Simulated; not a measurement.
# Si2MoN4 (monolayer): G0W0 under other settings

A base run on Si2MoN4 (monolayer), then changed inputs.

Method: G0W0 on PBEsol, plane waves, PAW.

## (1) Set-up

The cell holds 7 atoms: 1 Mo, 4 N and 2 Si. Its edges and angles: a = 2.890 Å, b = 2.890 Å, c = 37.100 Å, α = 90.0°, β = 90.0°, γ = 120.0°. Vacuum lies along c.

Coordinates:

```cif
data_structure
_symmetry_space_group_name_H-M 'P 1'
_symmetry_Int_Tables_number 1
_cell_length_a 2.8899
_cell_length_b 2.8899
_cell_length_c 37.1000
_cell_angle_alpha 90.000
_cell_angle_beta 90.000
_cell_angle_gamma 120.000
_cell_volume 268.33
loop_
_atom_site_label
_atom_site_type_symbol
_atom_site_fract_x
_atom_site_fract_y
_atom_site_fract_z
_atom_site_occupancy
Mo1 Mo 0.00000 0.00000 0.50000 1
N2 N 0.33333 0.66667 0.53330 1
N3 N 0.33333 0.66667 0.46670 1
Si4 Si 0.33333 0.66667 0.58020 1
Si5 Si 0.33333 0.66667 0.41980 1
N6 N 0.66667 0.33333 0.59391 1
N7 N 0.66667 0.33333 0.40609 1
```

The structure was relaxed with PBEsol. The runs that relaxed it are not among those shown. The default PAW set here is soft_2. Its files were made with PBE. The Coulomb interaction is cut off across the vacuum.

## (2) The base run: 9×9×1 mesh, 326 empty bands, screening to 66 eV

G0W0 replaces the xc potential by the self-energy, built once from these orbitals. Only a window of levels is corrected, while the sums run over the empty bands that the input names.

input.yaml reads:

```yaml
crystal:
  lattice:
    - [2.8898995582, 0.0, 0.0]
    - [-1.4449497791, 2.5027264318, 0.0]
    - [0.0, 0.0, 37.1]
  atoms:
    - { symbol: Mo, position: [0.0, 0.0, 0.5] }
    - { symbol: "N", position: [0.3333333333, 0.6666666667, 0.5332982287] }
    - { symbol: "N", position: [0.3333333333, 0.6666666667, 0.4667017713] }
    - { symbol: Si, position: [0.3333333333, 0.6666666667, 0.5802011075] }
    - { symbol: Si, position: [0.3333333333, 0.6666666667, 0.4197988925] }
    - { symbol: "N", position: [0.6666666667, 0.3333333333, 0.5939103712] }
    - { symbol: "N", position: [0.6666666667, 0.3333333333, 0.4060896288] }
  periodic: [true, true, false]
kpoints:
  mp_grid: { grid: [9, 9, 1] }
hamiltonian:
  xc: pbesol
scf:
  occupations: { method: fixed }
gw:
  n_empty_bands: 326
  ecut_chi: 66.0
  qp_bands: [v2, c2]
  qp_kpoints: band_edges
  screening: { model: contour_deformation }
```

Started as:

```
dft run input.yaml --threads 3 --pin off --max-ram 92160MiB --backend cuda --events-out ev --progress --plain --runs-dir out --devices 1 --max-vram 13GiB
```

Numbers of over 12 decimals in the logs are rounded to 6 here.

Log:

```text
GPUs: using 1 of 1 available (devices: 1).
Engine: dft, x86_64-unknown-linux-gnu
Pseudopotentials: kind: paw
Pseudopotential: Mo, paw, valence charge 14, recommended cutoff 420 eV (normal), Mo.paw
Pseudopotential: N, paw, valence charge 5, recommended cutoff 420 eV (normal), N.paw
Pseudopotential: Si, paw, valence charge 4, recommended cutoff 420 eV (normal), Si.paw
Functional definition: PBEsol
  exchange = pbesol_x
  correlation = pbesol_c
device memory: the entry about to start is reckoned to put 1.6 GiB on a device that reports 39.3 GiB free (of which the cap on the GPU budget leaves the run 13.0 GiB)
GPU FFT provider: cuFFT
GPU libraries: cuBLAS 13.8.2, cuFFT 12.4.0, cuSOLVER 12.3.4
Crystal: 7 atoms, lattice volume = 268.330 Å³
Basis set: ecut = 420 eV, 5259 PW (Γ)
Bands: 28, of which v1, the nominal top of the filled ones, is band 21 counted from 1 (20 counted from 0)
Symmetry: 12 space group operations
Space group: P-6m2 (ITA 187), of the structure as read, at distance tolerance 6.4e-5 Å
k-points: 12 of 81 (time reversal used)
Non-local potential: Mo, projectors of the file, l = 0: 3, l = 1: 2, l = 2: 2, l = 3: 1
Non-local potential: N, projectors of the file, l = 0: 2, l = 1: 2, l = 2: 1
Non-local potential: Si, projectors of the file, l = 0: 2, l = 1: 2, l = 2: 2
PAW form: soft (Blöchl's): semilocal exchange-correlation on the pseudo side does not see the compensation charge
PAW frozen core: Mo, regenerated for the run's functional, and the local potential with it (the file was generated under x = pbe(κ = 0.804, μ = 0.219515), c = pbe(β = 0.066725))
PAW frozen core: N, regenerated for the run's functional, and the local potential with it (the file was generated under x = pbe(κ = 0.804, μ = 0.219515), c = pbe(β = 0.066725))
PAW frozen core: Si, regenerated for the run's functional, and the local potential with it (the file was generated under x = pbe(κ = 0.804, μ = 0.219515), c = pbe(β = 0.066725))
PAW one-centre angular grid: Mo, 590 points (default); XC on 64 Gauss nodes
PAW one-centre angular grid: N, 110 points (default); XC on 64 Gauss nodes
PAW one-centre angular grid: Si, 110 points (default); XC on 64 Gauss nodes
Initial density: superposition of atomic densities (neutral atoms: chi_scale 0, normalization atom), corrected by the library's trained network
Initial wavefunctions: pseudopotential atomic-orbital guess
GPU buffer pool allocated for 100000 grid points (all kernels)
GPU transforms: local potential and band sums: pruned to the plane-wave sphere, on 20×20×250
Functional: x = pbesol(κ = 0.804, μ = 0.123457), c = pbesol(β = 0.046)
SCF iter   1: F=—  HF=-7661.918892 eV  |F-HF|=—  |Δ(HF+E_count)|=         —  Δρ=6.74e-3  dr2=1.08e-1  ethr=1.77e-3  ⟨swp⟩=8.0  Hψ=2291  notcnv=0  defer=59
[...]
E_aug_tail   = 0.000480  (compensation charges beyond the density's cutoff)
  E_ewald      = 71297.710290
  E_core_change = 0.384816  (= ΣΔE_core)
  E_smearing   = -0.000000  (= −TS)
  E_closure    = -0.000000  (closes the sum)
  Σ components = -7661.895917   (vs F -7661.895917, Δ=0.00e0)
--- Band table (eV; the first three rows and the last of 12) ---
  k-point 0: bands = [... 17 lower, -8.0335, -8.0335, -7.7591, -5.3845, -2.5576, -2.5576, -2.2700, -2.2700, ... 3 higher]
  k-point 1: bands = [... 17 lower, -8.2902, -8.2677, -7.5586, -5.6481, -2.7361, -2.6021, -2.3486, -1.9397, ... 3 higher]
  k-point 2: bands = [... 17 lower, -8.6907, -8.6169, -7.6878, -6.3901, -2.6625, -2.6465, -2.0685, -1.2386, ... 3 higher]
  k-point 11: bands = [... 17 lower, -8.4715, -8.0377, -7.6672, -5.7561, -3.6563, -1.2558, -0.3895, -0.3229, ... 3 higher]
  ° read free of the cell's end (the report's vacuum.weakly_bound_levels)
--- G₀W₀: contour deformation, 6 samples at zero and on the imaginary axis and 2 off it, 81 q-points, 326 empty bands' worth ---
  eigenvalues of the whole cell's RPA ε∞ on this k-mesh (on a slab, of 1 + 4πα/V) = 1.2061, 3.1440, 3.1440; static W/v taken at q = 0 is 0.501202
  bands read: the sum over 347 bands ends inside a degenerate multiplet in 1 slot, whose members it reads at an even weight; the widest, k=0: bands 347 to 348 (counted from 1) at 1/2 each
  gw.qp_kpoints: band_edges: 9 of 12 stored k-points solved, in 1 pass; an edge of the gap read off the rows below is read off those points alone
    valence top: of the k-points left out ik 7 came nearest to being solved in a further pass, in band 21 (counted from 1, as in the quasiparticle table): it holds the edge there only if its correction is more favourable than any solved in that band by at least 1.122 eV; those differ by 0.231 eV
    conduction bottom: of the k-points left out ik 9 came nearest to being solved in a further pass, in band 22 (counted from 1, as in the quasiparticle table): it holds the edge there only if its correction is more favourable than any solved in that band by at least 0.886 eV; those differ by 0.183 eV
    ik  band        ε_KS         Σx   Σc(E_QP)       V_xc       Z   E_QP_lin       E_QP  E_QP is
     0    20     -7.7591   -21.1349     3.5015   -17.2714  0.7587    -8.1235    -8.1210  root
     0    21     -5.3845   -20.9103     1.1773   -19.9156  0.7602    -5.2023    -5.2019  root
     0    22     -2.5576   -15.1575    -3.8740   -20.1780  0.7512    -1.3789    -1.4110  root
     0    23     -2.5576   -15.1575    -3.8740   -20.1780  0.7512    -1.3789    -1.4110  root
     1    20     -7.5586   -21.6047     3.4597   -17.9038  0.7586    -7.8010    -7.7998  root
     1    21     -5.6481   -20.9983     1.3721   -19.7902  0.7575    -5.4845    -5.4841  root
     1    22     -2.7361   -14.4334    -3.8398   -19.3727  0.7607    -1.6094    -1.6366  root
     1    23     -2.6021   -15.2737    -3.9012   -20.3219  0.7516    -1.4232    -1.4551  root
[...]
11    20     -7.6672   -20.9708     3.2622   -17.2084  0.7574    -8.1725    -8.1674  root
    11    21     -5.7561   -20.7891     1.0196   -20.0124  0.7612    -5.5138    -5.5131  root
    11    22     -3.6563   -17.2375    -3.2128   -21.5391  0.7565    -2.5453    -2.5675  root
    11    23     -1.2558   -15.9517    -5.1164   -22.2125  0.7303    -0.0610    -0.1115  root
[key lines of the parts left out:]
SCF converged after 9 iterations
Free energy (F): -7661.895917 eV
Fermi energy:    -5.384460 eV
```

The job ended after 46 s (1 × NVIDIA H100 80GB HBM3 (shared by 6 runs) with 3 threads of AMD EPYC 7R13 (Zen 3), shared host; peak memory 1.7 GiB).

This step gave:

```yaml
bands_summed: 347
plane_waves_in_the_screening_matrix: 283
q_points_in_the_mesh: 81
g0w0_gap_on_the_mesh: 2.634 eV
k_of_the_valence_top: 0, 0, 0
k_of_the_conduction_bottom: 0.3333, 0.3333, 0
starting_gap_on_the_mesh: 1.728 eV
z_at_the_valence_top: 0.7602
z_at_the_conduction_bottom: 0.7565
least_direct_g0w0_gap_on_the_computed_points: 2.946 eV
```

The gap on the mesh goes from 1.73 eV to 2.63 eV, a correction of +0.91 eV. Between the two edge states, bare exchange in place of the xc potential would open the gap by 5.30 eV, and correlation takes back 4.39 eV.

## (3) Variant: frequency model

Changes to input.yaml since step 2:

```diff
@@ -25,2 +25,2 @@
   qp_kpoints: band_edges
-  screening: { model: contour_deformation }
+  screening: { model: godby_needs }
```

Log:

```text
GPUs: using 1 of 1 available (devices: 1).
[...]
GPU FFT provider: cuFFT
GPU libraries: cuBLAS 13.8.2, cuFFT 12.4.0, cuSOLVER 12.3.4
Crystal: 7 atoms, lattice volume = 268.330 Å³
Basis set: ecut = 420 eV, 5259 PW (Γ)
Bands: 28, of which v1, the nominal top of the filled ones, is band 21 counted from 1 (20 counted from 0)
Symmetry: 12 space group operations
[...]
k-points: 12 of 81 (time reversal used)
[...]
GPU buffer pool allocated for 100000 grid points (all kernels)
[...]
SCF iter   1: F=—  HF=-7661.918892 eV  |F-HF|=—  |Δ(HF+E_count)|=         —  Δρ=6.74e-3  dr2=1.08e-1  ethr=1.77e-3  ⟨swp⟩=8.0  Hψ=2291  notcnv=0  defer=59
[...]
SCF iter   9: F=-7661.895917 eV  HF=-7661.895917 eV  |F-HF|=3.59e-8  |Δ(HF+E_count)|=   9.13e-9  Δρ=3.67e-6  dr2=4.55e-8  ethr=2.38e-10  ⟨swp⟩=21.2  Hψ=2526  notcnv=0
SCF 1 converged in 9 iterations: F = -7661.895917 eV  dr2 = 4.55e-8
[...]
NSCF: frozen V_eff on 12 k-points, pencils in batches of 32, up to order 112
[...]
NSCF: frozen V_eff on 12 k-points
G₀W₀ screening: q 1/12
[... further progress lines ...]
[...]
SCF converged after 9 iterations
Free energy (F): -7661.895917 eV
[...]
Internal energy: -7661.895917 eV  (E = F + TS)
E sigma→0 (E₀):  -7661.895917 eV
Fermi energy:    -5.384460 eV
[...]
--- Band table (eV; the first three rows and the last of 12) ---
  k-point 0: bands = [... 17 lower, -8.0335, -8.0335, -7.7591, -5.3845, -2.5576, -2.5576, -2.2700, -2.2700, ... 3 higher]
  k-point 1: bands = [... 17 lower, -8.2902, -8.2677, -7.5586, -5.6481, -2.7361, -2.6021, -2.3486, -1.9397, ... 3 higher]
  k-point 2: bands = [... 17 lower, -8.6907, -8.6169, -7.6878, -6.3901, -2.6625, -2.6465, -2.0685, -1.2386, ... 3 higher]
  k-point 11: bands = [... 17 lower, -8.4715, -8.0377, -7.6672, -5.7561, -3.6563, -1.2558, -0.3895, -0.3229, ... 3 higher]
  ° read free of the cell's end (the report's vacuum.weakly_bound_levels)
--- G₀W₀: ω_p = 31.9234 eV, 81 q-points, 326 empty bands' worth ---
[...]
GN-PPA: 2287684/8639359 pairs with Re ω̃² < 0 across q-mesh
[...]
0    20     -7.7591   -21.1349     3.4955   -17.2714  0.7953    -8.1279    -8.1270  root
     0    21     -5.3845   -20.9103     1.1782   -19.9156  0.8012    -5.2011    -5.2009  root
     0    22     -2.5576   -15.1575    -3.7566   -20.1780  0.7936    -1.2833    -1.2936  root
     0    23     -2.5576   -15.1575    -3.7566   -20.1780  0.7936    -1.2833    -1.2936  root
     1    20     -7.5586   -21.6047     3.4687   -17.9038  0.7938    -7.7912    -7.7909  root
     1    21     -5.6481   -20.9983     1.3681   -19.7902  0.7991    -5.4883    -5.4881  root
     1    22     -2.7361   -14.4334    -3.7457   -19.3727  0.8012    -1.5325    -1.5425  root
     1    23     -2.6021   -15.2737    -3.7861   -20.3219  0.7943    -1.3293    -1.3400  root
[...]
11    20     -7.6672   -20.9708     3.2230   -17.2084  0.7949    -8.2083    -8.2066  root
    11    21     -5.7561   -20.7891     1.0143   -20.0124  0.7983    -5.5187    -5.5185  root
    11    22     -3.6563   -17.2375    -3.1189   -21.5391  0.8000    -2.4665    -2.4736  root
    11    23     -1.2558   -15.9517    -4.9135   -22.2125  0.7933     0.1035     0.0915  root
```

Run time: 65 s. Hardware: 1 × NVIDIA H100 80GB HBM3 (shared by 6 runs) with 3 threads; peak memory 2.3 GiB; 2.1 min of CPU time.

The G0W0 gap on the mesh is 2.727 eV.

Against the base:

```csv
setting,base,variant
frequency model,contour deformation,plasmon pole
```

```csv
quantity,variant,base
starting gap on the mesh,1.728,1.728
G0W0 gap on the mesh,2.727,2.634
least direct G0W0 gap on the computed points,3.045,2.946
Z at the valence top,0.801,0.760
Z at the conduction bottom,0.800,0.757
```

## (4) Outcome

| Quantity | Value |
| --- | --- |
| base | 2.63 eV, 46 s |
| frequency model | 2.73 eV, 65 s |

**Reading.** Frequency model: the gap moves by +0.09 eV. All runs here use a coarse mesh and modest cutoffs; they test settings and are not final values. The mesh in the plane is coarse for a sheet; gap and any exciton binding can still move on denser ones. The many-body steps are scalar-relativistic: spin-orbit coupling is not in them.

[Paths, hosts, dates, memory and timing lines, banners, echoed tables and standing remarks are left out of the program output.]

[Logs are printed without paths, hosts, clocks, repeated set-up lines and the standing remarks that a program may print on its own settings, such as how far it seeks lower states.]

[Runs of the session that timed out or met a known fault of the program may be left out.]

[Cells called generated may have been cut or substituted from an entry of the Crystallography Open Database or the Materials Project.]

[Hosts, paths, dates, database ids (printed as entryN), source tags and the programs' standing remarks are cut or masked in the printed files.]
